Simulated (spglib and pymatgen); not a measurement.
```yaml
crystal:
  lattice:
    - [8.99756, 0.00000, 0.00000]
    - [-4.49878, 7.79212, 0.00000]
    - [0.00000, 0.00000, 3.55247]
  atoms:
    - { symbol: Yb, position: [0.66667, 0.33333, 0.50000] }
    - { symbol: Yb, position: [0.33333, 0.66667, 0.00000] }
    - { symbol: Co, position: [0.72717, 0.88023, 0.00000] }
    - { symbol: Co, position: [0.15307, 0.27283, 0.00000] }
    - { symbol: Co, position: [0.11977, 0.84693, 0.00000] }
    - { symbol: Co, position: [0.94097, 0.37623, 0.00000] }
    - { symbol: Co, position: [0.43527, 0.05903, 0.00000] }
    - { symbol: Co, position: [0.62377, 0.56473, 0.00000] }
    - { symbol: Co, position: [0.23567, 0.10353, 0.50000] }
    - { symbol: Co, position: [0.86787, 0.76433, 0.50000] }
    - { symbol: Co, position: [0.89647, 0.13213, 0.50000] }
    - { symbol: Co, position: [0.38267, 0.43553, 0.50000] }
    - { symbol: Co, position: [0.05287, 0.61733, 0.50000] }
    - { symbol: Co, position: [0.56447, 0.94713, 0.50000] }
    - { symbol: P, position: [0.40577, 0.29253, 0.00000] }
    - { symbol: P, position: [0.88677, 0.59423, 0.00000] }
    - { symbol: P, position: [0.70747, 0.11323, 0.00000] }
    - { symbol: P, position: [0.29177, 0.88933, 0.50000] }
    - { symbol: P, position: [0.59757, 0.70823, 0.50000] }
    - { symbol: P, position: [0.11067, 0.40243, 0.50000] }
    - { symbol: P, position: [0.00000, 0.00000, 0.00000] }
```

Task: Convert this structure to an XYZ file.

Result: 
```xyz
21
Lattice="8.9976 0.0000 0.0000 -4.4988 7.7921 0.0000 0.0000 0.0000 3.5525" Properties=species:S:1:pos:R:3 pbc="T T T"
Yb     4.4988     2.5974     1.7762
Yb     0.0000     5.1947     0.0000
Co     2.5827     6.8589     0.0000
Co     0.1498     2.1259     0.0000
Co    -2.7326     6.5994     0.0000
Co     6.7738     2.9317     0.0000
Co     3.6508     0.4600     0.0000
Co     3.0718     4.4005     0.0000
Co     1.6547     0.8067     1.7762
Co     4.3701     5.9558     1.7762
Co     7.4716     1.0296     1.7762
Co     1.4837     3.3937     1.7762
Co    -2.3016     4.8103     1.7762
Co     0.8179     7.3802     1.7762
P      2.3349     2.2795     0.0000
P      5.3054     4.6303     0.0000
P      5.8561     0.8823     0.0000
P     -1.3757     6.9298     1.7762
P      2.1905     5.5186     1.7762
P     -0.8147     3.1358     1.7762
P      0.0000     0.0000     0.0000
```

The structure is the DFT-relaxed one (GGA, GGA+U or r2SCAN) of Materials Project entry mp-567602. Worked out with spglib and pymatgen to 0.01 Å.
